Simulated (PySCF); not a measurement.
Gas-phase reaction: InF + 3 HF = InH3 + 2 F2

Method: PySCF energies plus ideal-gas RRHO corrections (1 bar). † marks an energy on the PBE0/def2-TZVP geometry and frequencies; other levels use their own. MP2 freezes the core. All species are closed-shell singlets. B3LYP is the form with VWN-RPA correlation. In: scalar-relativistic def2 core potential, no spin-orbit coupling. InH3: computed as isolated molecules; such fragments, hydroxides, amides, oligomers or adducts are transient or little studied in the gas. MP2 isn't extrapolated to the basis-set limit.

| level | ΔH°(298 K), kJ |
|---|---|
| B3LYP/def2-TZVP† | 1197 |
| HF/def2-TZVP† | … |
| M06-2X/def2-TZVP† | … |
| MP2/def2-SVP† | 1207 |
| MP2/def2-TZVPP† | … |
| PBE0/def2-TZVP | … |
| r2SCAN/def2-TZVP† | 1170 |
| ωB97M-V/def2-TZVP† | 1179 |

Q: Complete the blanks.

A: 
- HF/def2-TZVP†, ΔH°(298 K), kJ: 1273
- M06-2X/def2-TZVP†, ΔH°(298 K), kJ: 1243
- MP2/def2-TZVPP†, ΔH°(298 K), kJ: 1293
- PBE0/def2-TZVP, ΔH°(298 K), kJ: 1186
